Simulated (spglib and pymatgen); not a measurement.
Space group P-31m (No. 162); a = 4.8872 Å, b = 4.8872 Å, c = 4.5263 Å, α = 90.00°, β = 90.00°, γ = 120.00°

```csv
atom,site,symmetry,x,y,z
V,6k,..m,0.3378,0.3378,0.7554
N,1a,-3.m,0.0000,0.0000,0.0000
N,2d,3.2,0.3333,0.6667,0.5000
```

### Question
List the spots of the zero-order Laue zone for the beam along [001].

### Answer
one of each Friedel pair, out to 0.82 1/Å (kinematic intensities, thin crystal, no double diffraction; above 0.5 % of the strongest):

| hkl | g (1/Å) | d (Å) | I (%) |
|---|---|---|---|
| 2 -1 0 | 0.409 | 2.444 | 19 |
| 110 | 0.409 | 2.444 | 19 |
| 1 -2 0 | 0.409 | 2.444 | 19 |
| 300 | 0.709 | 1.411 | 100 |
| 3 -3 0 | 0.709 | 1.411 | 100 |
| 030 | 0.709 | 1.411 | 100 |
| 4 -2 0 | 0.818 | 1.222 | 4.4 |
| 220 | 0.818 | 1.222 | 4.4 |
| 2 -4 0 | 0.818 | 1.222 | 4.4 |

The structure is the DFT-relaxed one (GGA, GGA+U or r2SCAN) of Materials Project entry mp-33090. Analysis: spglib and pymatgen, 0.01 Å.
